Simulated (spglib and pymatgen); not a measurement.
```cif
data_Al24Er4Pt9
_chemical_formula_sum 'Er4 Al24 Pt9'
_space_group_name_H-M_alt 'P-1'
_space_group_IT_number 2
_space_group_name_Hall '-P 1'
_cell_length_a 7.46935
_cell_length_b 7.47160
_cell_length_c 13.05720
_cell_angle_alpha 79.067
_cell_angle_beta 84.539
_cell_angle_gamma 60.119
loop_
_space_group_symop_operation_xyz
  'x, y, z'
  '-x, -y, -z'
loop_
_atom_site_label
_atom_site_type_symbol
_atom_site_symmetry_multiplicity
_atom_site_Wyckoff_symbol
_atom_site_fract_x
_atom_site_fract_y
_atom_site_fract_z
_atom_site_occupancy
Er1 Er 2 i 0.99890 0.26730 0.19220 1
Er2 Er 2 i 0.33180 0.06240 0.80780 1
Al1 Al 2 i 0.13090 0.80780 0.18440 1
Al2 Al 2 i 0.33370 0.98210 0.05520 1
Al3 Al 2 i 0.33610 0.39790 0.18320 1
Al4 Al 2 i 0.66540 0.11720 0.67130 1
Al5 Al 2 i 0.54190 0.60300 0.18360 1
Al6 Al 2 i 0.66010 0.23020 0.33020 1
Al7 Al 2 i 0.33330 0.14690 0.55900 1
Al8 Al 2 i 0.00060 0.18590 0.44100 1
Al9 Al 2 i 0.00050 0.35210 0.94460 1
Al10 Al 2 i 0.00650 0.55630 0.32860 1
Al11 Al 2 i 0.33250 0.52080 0.43860 1
Al12 Al 2 i 0.66750 0.31720 0.04640 1
Pt1 Pt 2 i 0.67170 0.67170 0.00010 1
Pt2 Pt 2 i 0.32490 0.45420 0.63770 1
Pt3 Pt 2 i 0.00830 0.11200 0.63910 1
Pt4 Pt 2 i 0.33340 0.20440 0.36090 1
Pt5 Pt 1 a 0.00000 0.00000 0.00000 1
```

Question: How many optical modes are there at Γ, of which symmetry, and which show in IR and Raman spectra?

Answer: Point group -1, 37 atoms in the primitive cell, 111 modes. Γ = 54Ag + 57Au. Acoustic: 3Au. IR active: 54Au. Raman active: 54Ag. Silent: none. (Labels as in phonopy's character tables, standard setting.)

Coordinates from mp-31475 of the Materials Project (computed, not measured). (spglib and pymatgen; tolerance 0.01 Å.)
